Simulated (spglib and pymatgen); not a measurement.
This cell was written in a non-standard basis with a shifted origin.

```cif
data_Cu4Ti2
_chemical_formula_sum 'Cu4 Ti2'
_space_group_name_H-M_alt 'P 1'
_space_group_IT_number 1
_cell_length_a 4.57074
_cell_length_b 6.32689
_cell_length_c 4.52404
_cell_angle_alpha 110.948
_cell_angle_beta 119.663
_cell_angle_gamma 43.745
loop_
_space_group_symop_operation_xyz
  'x, y, z'
loop_
_atom_site_label
_atom_site_type_symbol
_atom_site_fract_x
_atom_site_fract_y
_atom_site_fract_z
_atom_site_occupancy
Cu1 Cu 0.90994 0.15215 0.29773 1
Cu2 Cu 0.60234 0.15215 0.64393 1
Cu3 Cu 0.40994 0.65215 0.67437 1
Cu4 Cu 0.10234 0.65215 0.02057 1
Ti1 Ti 0.25614 0.15215 0.95269 1
Ti2 Ti 0.75614 0.65215 0.36561 1
```

Q: Find the space group, the conventional cell and the occupied Wyckoff positions.

A: Orthorhombic, point group mmm, Pearson symbol oS12; the primitive cell holds 6 atoms. Sites, in one of the equivalent choices of origin:

Space group Cmcm (No. 63); a = 7.9435 Å, b = 4.5240 Å, c = 4.3747 Å, α = β = γ = 90.00°

```json
[
 {"atom": "Ti", "site": "4c", "symmetry": "m2m", "x": "0.0000", "y": "0.2065", "z": "0.2500"},
 {"atom": "Cu", "site": "8g", "symmetry": "..m", "x": "0.3269", "y": "0.1883", "z": "0.2500"}
]
```

The structure is the DFT-relaxed one (GGA, GGA+U or r2SCAN) of Materials Project entry mp-1077023. Worked out with spglib and pymatgen to 0.01 Å.
